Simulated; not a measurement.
Unnamed-code run on AgCl (I4mm, 2 atoms in the cell): self-consistent single point.

Method of the run: PBE (plane waves, PAW; the unnamed code).

The change in words: lattice scaled by 0.98; basis.ecutwfc: 420 eV → 335 eV. Reference geometry:
```
CELL_PARAMETERS angstrom
      0.00000     2.76112     2.76112
      2.76112     0.00000     2.76112
      2.76112     2.76112     0.00000
ATOMIC_POSITIONS crystal
  Ag 0.00905 0.00905 0.99095
  Cl 0.50000 0.50000 0.50000
```

Reference input (self-consistent single point, DFT, PBE, plane waves, default PAW files): basis.ecutwfc = 420 eV; kpoints.mp_grid.grid = 8 8 8; hamiltonian.xc = pbe; hamiltonian.pseudopotentials = {kind: paw} (the program's default PAW files); scf.occupations.method = fermi_dirac; scf.occupations.width = 0.02 eV. This run's input differs from it in these lines:

Input for the unnamed code:
```diff
@@ -2,5 +2,5 @@
   lattice:
-    - [0.00000000, 2.76112500, 2.76112500]
-    - [2.76112500, 0.00000000, 2.76112500]
-    - [2.76112500, 2.76112500, 0.00000000]
+    - [0.00000000, 2.70590200, 2.70590200]
+    - [2.70590200, 0.00000000, 2.70590200]
+    - [2.70590200, 2.70590200, 0.00000000]
   atoms:
@@ -9,3 +9,3 @@
 basis:
-  ecutwfc: 420.0
+  ecutwfc: 335.0
 kpoints:
```

The program printed (abridged):

```
SCF iter   1: F=—  HF=-8670.805608 eV  |F-HF|=—  |Δ(HF+E_count)|=         —  Δρ=1.52e-3  dr2=4.46e-4  ethr=1.77e-3  ⟨swp⟩=5.5  Hψ=4875  notcnv=0
all-band conjugate gradients solve this SCF's bands
preconditioner: auto → none
SCF iter   2: F=—  HF=-8670.806167 eV  |F-HF|=—  |Δ(HF+E_count)|=   5.59e-4  Δρ=5.64e-4  dr2=7.36e-5  ethr=1.72e-6  ⟨swp⟩=2.0  Hψ=2369  notcnv=0
SCF iter   3: F=—  HF=-8670.806180 eV  |F-HF|=—  |Δ(HF+E_count)|=   1.33e-5  Δρ=3.09e-4  dr2=7.22e-6  ethr=2.83e-7  ⟨swp⟩=2.2  Hψ=1478  notcnv=0
SCF iter   4: F=—  HF=-8670.806194 eV  |F-HF|=—  |Δ(HF+E_count)|=   1.42e-5  Δρ=9.40e-5  dr2=1.37e-6  ethr=2.78e-8  ⟨swp⟩=2.1  Hψ=1595  notcnv=0
iter 5 did not close the SCF: its close was put off for the readings that it lacked (scf_convergence_deferred on its scf_iter line)
SCF iter   5: F=-8670.806196 eV  HF=-8670.806196 eV  |F-HF|=3.31e-8  |Δ(HF+E_count)|=   1.77e-6  Δρ=1.51e-5  dr2=4.52e-8  ethr=5.26e-9  ⟨swp⟩=2.0  Hψ=1486  notcnv=0
SCF iter   6: F=-8670.806196 eV  HF=-8670.806196 eV  |F-HF|=1.26e-9  |Δ(HF+E_count)|=   5.63e-8  Δρ=2.20e-6  dr2=1.22e-9  ethr=1.74e-10  ⟨swp⟩=2.0  Hψ=3494  notcnv=0
SCF 1 converged in 6 iterations: F = -8670.806196 eV  dr2 = 1.22e-9
Free energy (F): -8670.806196 eV
Internal energy: -8670.806196 eV  (E = F + TS)
E sigma→0 (E₀):  -8670.806196 eV
Fermi energy:    9.876894 eV
--- Forces (eV/Å), atoms counted from 1 ---
  atom   1  Ag     0.00000000     0.00000000    -0.09477229
  atom   2  Cl     0.00000000     0.00000000     0.09476266
--- Stress (GPa, compression-positive) ---
        6.044472       0.000000       0.000000
        0.000000       6.044472       0.000000
        0.000000       0.000000       6.214096
  P = ⅓ Tr σ = 6.1010 GPa (61.010 kbar)
  The stress holds the Pulay correction. Without it, at fixed plane waves, as pw.x and ABINIT print it: P = 5.3074 GPa
```

The run converged in 6 iterations. Against the reference run the free energy goes up by 38.3 meV/atom, the pressure goes from 2.33 to 6.10 GPa, the largest force goes from 0.064 to 0.095 eV/Å and the gap on the mesh hardly changes (0.912 to 0.913 eV).

The starting cell has typed, rounded lattice constants, without a prior relaxation at this level. Its lattice was rescaled by up to half a per cent. One atom was moved a little off its site on purpose. For this run, on top of that: lattice scaled by 0.98. The unnamed code's pressure includes its estimate of the finite-basis (Pulay) stress. Without the estimate this run gives 5.31 GPa. The cutoff lies below the one recommended for these files.
